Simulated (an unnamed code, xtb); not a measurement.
One start relaxed at several levels (xtb for GFN2-xTB, else the unnamed code in def2-TZVP with def2 ECPs; the unnamed code runs restricted): [ZrCl2(CH3)]+, start shape: pyramidal, angles summing to 284°.

```xyz
7

Zr    -0.4630     1.3288     0.7453
Cl    -1.0304     2.0819    -1.8072
Cl    -2.7455    -0.1203     1.0537
C      0.9080    -0.6083     0.0761
H      0.8696    -0.7244    -1.0070
H      1.9403    -0.4483     0.3875
H      0.5211    -1.5095     0.5516
```
Charge +1, spin multiplicity 1.

Bonds are judged by distance (1.2 times the sum of covalent radii, 1.32 for bridging hydrogen, 1.5 where pieces are held stiffly; atoms across a flat four-ring of two O, N, S or halogen bridges, and doubly bridged s-block atoms, are not joined).

```json
[
 {"level": "GFN2-xTB", "first stationary point": "minimum", "lowering from it (kcal/mol)": "0.0", "final structure": "same bonds, pyramidal, angles summing to 293°", "point group": "Cs", "Cl–Zr bonds (Å)": "2.252", "C–Zr bonds (Å)": "2.208", "C–H bonds (Å)": "1.108 to 1.114", "lowest mode (cm⁻¹)": "96", "rough cost (core-s, shared machine)": "-"},
 {"level": "B3LYP (VWN5)-D3(BJ)", "first stationary point": "minimum", "lowering from it (kcal/mol)": "0.0", "final structure": "same bonds, pyramidal, angles summing to 315°", "point group": "Cs", "Cl–Zr bonds (Å)": "2.274", "C–Zr bonds (Å)": "2.138", "C–H bonds (Å)": "1.094 to 1.099", "lowest mode (cm⁻¹)": "107", "rough cost (core-s, shared machine)": "300"}
]
```
